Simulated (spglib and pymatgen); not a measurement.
Film: SnF3, Fm-3m (No. 225), a = b = c = 8.6980 Å, α = β = γ = 90.00°.

Substrate: AlN, P6₃mc (No. 186), a = b = 3.1286 Å, c = 5.0170 Å, α = β = 90.00°, γ = 120.00°; face (110).

**Question.** How well do low-index faces of SnF3 match AlN (110)? Give a small common cell within about 3 % in length and 1 % in angle.

**Answer.** This is not unique; one that fits is lattice matching after Zur and McGill, cells up to 250 Å², about 3 % in length and 1 % in angle, strain as put on the film; geometry alone, chemistry at the interface ignored.

```json
[
 {"film face": "(001)", "film meshes": "none", "substrate meshes": "–", "area (Å²)": "–", "side 1 (Å)": "–", "side 2 (Å)": "–", "angle (°)": "–", "strain 1 (%)": "–", "strain 2 (%)": "–"},
 {"film face": "(110)", "film meshes": "3", "substrate meshes": "6", "area (Å²)": "163.1", "side 1 (Å)": "10.84", "side 2 (Å)": "15.05", "angle (°)": "90.0", "strain 1 (%)": "+1.7", "strain 2 (%)": "-0.1"},
 {"film face": "(111)", "film meshes": "5", "substrate meshes": "6", "area (Å²)": "163.1", "side 1 (Å)": "10.84", "side 2 (Å)": "16.00", "angle (°)": "70.2", "strain 1 (%)": "+1.7", "strain 2 (%)": "-1.7"},
 {"film face": "(211)", "film meshes": "none", "substrate meshes": "–", "area (Å²)": "–", "side 1 (Å)": "–", "side 2 (Å)": "–", "angle (°)": "–", "strain 1 (%)": "–", "strain 2 (%)": "–"}
]
```

AlN: The structure is the DFT-relaxed one (GGA, GGA+U or r2SCAN) of Materials Project entry mp-661.

Structure: Materials Project mp-8289, relaxed with DFT. Worked out with spglib and pymatgen to 0.01 Å.
